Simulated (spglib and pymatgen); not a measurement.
# La3AsI3: one structure

An unreduced description of a crystal follows.

```
La3AsI3
1.0
  -15.91382     3.78231     7.27999
    6.58717     1.83520    -8.57024
    1.60167    -1.42346   -17.77532
As I La
4 12 12
Direct
  0.26418   0.09359   0.93663
  0.26418   0.09359   0.68663
  0.01418   0.09359   0.43663
  0.51418   0.09359   0.68663
  0.52395   0.09359   0.94640
  0.77395   0.09359   0.68663
  0.00441   0.05451   0.19640
  0.99464   0.05451   0.94640
  0.75441   0.05451   0.95617
  0.00441   0.09359   0.68663
  0.52395   0.13267   0.41709
  0.53372   0.13267   0.17686
  0.26418   0.09359   0.42686
  0.77395   0.13267   0.42686
  0.26418   0.09359   0.19640
  0.75441   0.09359   0.17686
  0.04538   0.65599   0.92103
  0.02978   0.59359   0.18663
  0.49858   0.53119   0.46783
  0.24858   0.53119   0.45223
  0.49858   0.59359   0.92103
  0.24858   0.59359   0.18663
  0.02978   0.65599   0.67103
  0.76418   0.59359   0.67103
  0.27978   0.65599   0.90543
  0.48298   0.53119   0.70223
  0.27978   0.59359   0.70223
  0.76418   0.59359   0.45223
```

Q: Determine the space group and list the independent atoms.

A: Cubic, point group 432, Pearson symbol cI56; the primitive cell holds 28 atoms. Sites, in one of the equivalent choices of origin:

Space group I4₁32 (No. 214); a = 12.660 Å, b = 12.660 Å, c = 12.660 Å, α = 90.00°, β = 90.00°, γ = 90.00°

```csv
atom,site,symmetry,x,y,z
La,24h,..2,0.1094,0.1406,0.6250
As,8b,.32,0.3750,0.3750,0.3750
I,24g,..2,0.1152,0.3652,0.1250
```

Structure: Materials Project mp-29997, relaxed with DFT. Worked out with spglib and pymatgen to 0.01 Å.
